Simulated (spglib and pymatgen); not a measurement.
Space group I4/mmm (No. 139); a = b = 3.989 Å, c = 10.966 Å, α = β = γ = 90.00°

| atom | site | symmetry | x | y | z |
|---|---|---|---|---|---|
| Sr | 2a | 4/mmm | 0.0000 | 0.0000 | 0.0000 |
| Co | 4d | -4m2 | 0.0000 | 0.5000 | 0.2500 |
| Ge | 4e | 4mm | 0.0000 | 0.0000 | 0.3568 |

Task: Expand the sites to the full conventional cell.

Result: 10 atoms, in fractional coordinates:

```csv
atom,x,y,z
Sr,0.0000,0.0000,0.0000
Sr,0.5000,0.5000,0.5000
Co,0.0000,0.5000,0.2500
Co,0.0000,0.5000,0.7500
Co,0.5000,0.0000,0.2500
Co,0.5000,0.0000,0.7500
Ge,0.0000,0.0000,0.3568
Ge,0.0000,0.0000,0.6432
Ge,0.5000,0.5000,0.1432
Ge,0.5000,0.5000,0.8568
```

Structure: Materials Project mp-7361, relaxed with DFT. Worked out with spglib and pymatgen to 0.01 Å.
